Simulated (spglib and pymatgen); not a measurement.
```
CELL_PARAMETERS angstrom
      5.90511     0.00000     0.00000
     -2.82908     6.85158     0.00000
     -0.54376    -2.52803     7.82957
ATOMIC_POSITIONS crystal
  K  0.19090 0.09930 0.88540
  Au 0.41530 0.09740 0.37360
  I  0.50130 0.78930 0.58450
  I  0.88280 0.40280 0.23540
  I  0.80660 0.44440 0.74440
  I  0.50400 0.74310 0.06550
  O  0.35390 0.78110 0.77160
  O  0.48030 0.29860 0.60760
  O  0.26630 0.86350 0.47240
  O  0.81840 0.69490 0.75120
  O  0.75950 0.04130 0.66100
  O  0.86540 0.15350 0.11900
  O  0.22290 0.50410 0.00340
  O  0.64130 0.75520 0.27390
  O  0.68250 0.42900 0.94000
  O  0.31380 0.90170 0.13460
  O  0.54580 0.33120 0.27150
  O  0.02720 0.43020 0.44880
```

Problem. Convert this structure to an XYZ file.

Solution. 
```xyz
18
Lattice="5.9051 0.0000 0.0000 -2.8291 6.8516 0.0000 -0.5438 -2.5280 7.8296" Properties=species:S:1:pos:R:3 pbc="T T T"
K      0.3649    -1.5580     6.9323
Au     1.9737    -0.2771     2.9251
I      0.4094     3.9303     4.5764
I      3.9455     2.1647     1.8431
I      3.1010     1.1630     5.8283
I      0.8383     4.9258     0.5128
O     -0.5395     3.4011     6.0413
O      1.6611     0.5099     4.7572
O     -1.1273     4.7221     3.6987
O      2.4583     2.8621     5.8816
O      4.0087    -1.3881     5.1753
O      4.6113     0.7509     0.9317
O     -0.1117     3.4453     0.0266
O      1.5015     4.4819     2.1445
O      2.3054     0.5630     7.3598
O     -0.7712     5.8378     1.0539
O      2.1384     1.5829     2.1257
O     -1.3005     1.8130     3.5139
```

The structure is the DFT-relaxed one (GGA, GGA+U or r2SCAN) of Materials Project entry mp-557441. Worked out with spglib and pymatgen to 0.01 Å.
